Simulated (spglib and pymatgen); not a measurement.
Simulated powder pattern, Cu Kα, λ = 1.54184 Å (kinematic, ideal powder, no thermal factors, no anomalous dispersion; the 14 strongest lines at most, above 1 %, up to 2θ = 90°):

| 2θ (°) | I/Imax (%) |
|---|---|
| 31.85 | 61 |
| 32.38 | 100 |
| 32.67 | 35 |
| 36.03 | 9.6 |
| 37.28 | 38 |
| 38.42 | 47 |
| 39.18 | 61 |
| 51.30 | 19 |
| 54.61 | 24 |
| 62.80 | 28 |
| 65.71 | 13 |
| 69.20 | 16 |
| 69.99 | 11 |
| 88.63 | 11 |

Problem. Pick the candidate that matches the pattern.
A. SbRhSe, P2₁3 (No. 198), a = b = c = 6.2614 Å, α = β = γ = 90.00°
B. La2ZnSb4, P-4m2 (No. 115), a = b = 4.4301 Å, c = 10.3033 Å, α = β = γ = 90.00°
C. LaSbRh, Pnma (No. 62), a = 7.5962 Å, b = 4.6857 Å, c = 7.9176 Å, α = β = γ = 90.00°
D. TbSbRh, Pnma (No. 62), a = 7.1858 Å, b = 4.5549 Å, c = 7.7948 Å, α = β = γ = 90.00°

Solution. C, LaSbRh, Pnma (No. 62), a = 7.5962 Å, b = 4.6857 Å, c = 7.9176 Å, α = β = γ = 90.00°

Other candidates: TbSbRh, DFT-relaxed, Materials Project mp-22115; SbRhSe, DFT-relaxed, Materials Project mp-1102366; La2ZnSb4, DFT-relaxed, Materials Project mp-1223048.

Coordinates from mp-1211458 of the Materials Project (computed, not measured). Analysis: spglib and pymatgen, 0.01 Å.
